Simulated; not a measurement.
Input file for the program: U-wB97X-V/cc-pVTZ on CHF3 (SMILES FC(F)F), a point of a bond scan (R = 1.809 Å).

Input for the program:
```yaml
crystal:
  periodic: [false, false, false]
  atoms:
    - {symbol: F, position_ang: [1.50145473, -0.79980724, -0.25682281]}
    - {symbol: C, position_ang: [0.00642121, 0.02741019, 0.33826931]}
    - {symbol: F, position_ang: [-1.05857462, -0.68586080, -0.05315646]}
    - {symbol: F, position_ang: [-0.06256475, 1.24010295, -0.22812539]}
    - {symbol: H, position_ang: [0.02704591, 0.11545069, 1.42477780]}
basis:
  gaussian:
    orbitals: cc-pVTZ
hamiltonian:
  xc: {name: wB97X-V}
magnetization: {spin_polarized: true, initial_magnetization: 0}
```

It printed:

```
WARN dft: RAYON_NUM_THREADS=1 ignored (pool sized by the plan → 1); use --threads N
Functional definition: wB97X-V
integrals: 0.05 GiB planned
662 factors; their error is unknown
integrals: 0.08 GiB planned
141 factors; integrals over basis functions are off by at most 5.1e-6 eV
mean field: 0.68 GiB planned
mean field evaluation 1: about -9198.4859 eV, gradient 3.4e1 eV
mean field evaluation 2: about -9194.2962 eV, gradient 5.4e1 eV
mean field evaluation 4: about -9202.5292 eV, gradient 2.6e0 eV
mean field evaluation 8: about -9202.5255 eV, gradient 2.7e-2 eV
mean field evaluation 16: about -9202.5255 eV, gradient 6.2e-5 eV
mean field -9202.52551655 eV, -338.1865750374 hartree, gradient 6.2e-5 eV, S^2 0.000000; 0 other end points of the search recorded, 0 dependent functions left out
reference -9202.52551565 eV, -338.1865750043 hartree; 17, 17 occupied and 117, 117 virtual orbitals, 662 factors
Total energy: -9202.52551565 eV, -338.1865750043 hartree
```

The run converged.

Cost: very roughly 6 core-seconds.
